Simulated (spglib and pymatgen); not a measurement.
```cif
data_Ho12Pd80Si24
_chemical_formula_sum 'Ho12 Si24 Pd80'
_space_group_name_H-M_alt 'Fm-3m'
_space_group_IT_number 225
_space_group_name_Hall '-F 4 2 3'
_cell_length_a 12.20961
_cell_length_b 12.20961
_cell_length_c 12.20961
_cell_angle_alpha 90.000
_cell_angle_beta 90.000
_cell_angle_gamma 90.000
loop_
_atom_site_label
_atom_site_type_symbol
_atom_site_symmetry_multiplicity
_atom_site_Wyckoff_symbol
_atom_site_fract_x
_atom_site_fract_y
_atom_site_fract_z
_atom_site_occupancy
Ho1 Ho 8 c 0.25000 0.25000 0.25000 1
Ho2 Ho 4 a 0.00000 0.00000 0.00000 1
Si1 Si 24 e 0.00000 0.00000 0.26704 1
Pd1 Pd 32 f 0.38342 0.38342 0.38342 1
Pd2 Pd 48 h 0.00000 0.17276 0.17276 1
```

Question: Decompose the zone-centre vibrations into irreducible representations and say which are IR or Raman active.

Answer: Point group m-3m, 29 atoms in the primitive cell, 87 modes. Γ = 3A1g + A2g + 4Eg + 4T1g + 6T2g + 2A2u + 2Eu + 9T1u + 4T2u. Acoustic: T1u. IR active: 8T1u. Raman active: 3A1g + 4Eg + 6T2g. Silent: A2g + 4T1g + 2A2u + 2Eu + 4T2u. (Labels as in phonopy's character tables, standard setting.)

Question: Can this crystal be polar, piezoelectric or chiral, and how many independent tensor components has it?

Answer: 
- Point group: m-3m
- Centre of inversion: yes
- Chiral (Sohncke) group: no
- Spontaneous polarisation: forbidden
- Dielectric tensor: 1 independent; non-zero ε11, ε22, ε33
- Piezoelectric tensor: all zero
- Elastic tensor: 3 independent; non-zero C11, C12, C13, C22, C23, C33, C44, C55, C66

(Cartesian frame: a along x, b in the xy plane; Voigt indices.)

The structure is the DFT-relaxed one (GGA, GGA+U or r2SCAN) of Materials Project entry mp-1212354. By spglib and pymatgen, symprec 0.01 Å.
